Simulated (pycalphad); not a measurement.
CALPHAD calculation (pycalphad, COST 507 light-alloy database (1999)), 1 atm. No gas phase is included, though pure Zn would boil below 1450 K. The database dates from 1999; later assessments differ in places, in temperatures and in the compounds included. Diffusion is slow at the low end, where real alloys seldom reach equilibrium.

Molar enthalpy of Zn-2.05Cr (at.%) in equilibrium (SER reference):

```json
[
 {"T (K)": "1450", "H (kJ/mol)": "42.64", "phases": "LIQUID"},
 {"T (K)": "1400", "H (kJ/mol)": "41.07", "phases": "LIQUID"},
 {"T (K)": "1350", "H (kJ/mol)": "39.49", "phases": "LIQUID"},
 {"T (K)": "1300", "H (kJ/mol)": "37.92", "phases": "LIQUID"},
 {"T (K)": "1250", "H (kJ/mol)": "36.34", "phases": "LIQUID"},
 {"T (K)": "1200", "H (kJ/mol)": "34.77", "phases": "LIQUID"},
 {"T (K)": "1150", "H (kJ/mol)": "33.20", "phases": "LIQUID"},
 {"T (K)": "1100", "H (kJ/mol)": "31.63", "phases": "LIQUID"},
 {"T (K)": "1050", "H (kJ/mol)": "30.06", "phases": "LIQUID"},
 {"T (K)": "1000", "H (kJ/mol)": "28.49", "phases": "LIQUID"},
 {"T (K)": "950", "H (kJ/mol)": "26.71", "phases": "LIQUID + BCC_A2"},
 {"T (K)": "900", "H (kJ/mol)": "24.94", "phases": "LIQUID + BCC_A2"},
 {"T (K)": "850", "H (kJ/mol)": "23.22", "phases": "LIQUID + BCC_A2"},
 {"T (K)": "800", "H (kJ/mol)": "21.54", "phases": "LIQUID + BCC_A2"},
 {"T (K)": "750", "H (kJ/mol)": "17.86", "phases": "LIQUID + CRZN13"},
 {"T (K)": "700", "H (kJ/mol)": "15.43", "phases": "LIQUID + CRZN17"},
 {"T (K)": "650", "H (kJ/mol)": "9.29", "phases": "HCP_ZN + CRZN17"},
 {"T (K)": "600", "H (kJ/mol)": "7.85", "phases": "HCP_ZN + CRZN17"},
 {"T (K)": "550", "H (kJ/mol)": "6.44", "phases": "HCP_ZN + CRZN17"},
 {"T (K)": "500", "H (kJ/mol)": "5.06", "phases": "HCP_ZN + CRZN17"},
 {"T (K)": "450", "H (kJ/mol)": "3.71", "phases": "HCP_ZN + CRZN17"},
 {"T (K)": "400", "H (kJ/mol)": "2.39", "phases": "HCP_ZN + CRZN17"},
 {"T (K)": "350", "H (kJ/mol)": "1.09", "phases": "HCP_ZN + CRZN17"}
]
```

Cooling from 1000 K to 650 K, across the freezing range, releases 19.2 kJ/mol, or 295 J/g. The slope is 31 J/(mol K) in the liquid and 29 J/(mol K) just below the solidus, where it includes any heat of precipitation. Liquidus 993 K, solidus 693 K. Changes were sought between steps of 50 K, so a narrower field can be missed.

Database names, with the compositions (at.%) that they take in these runs: CRZN13: Zn 93 Cr 7; CRZN17: Zn 94 Cr 6. BCC_A2 is bcc; HCP_ZN is hcp (Zn).
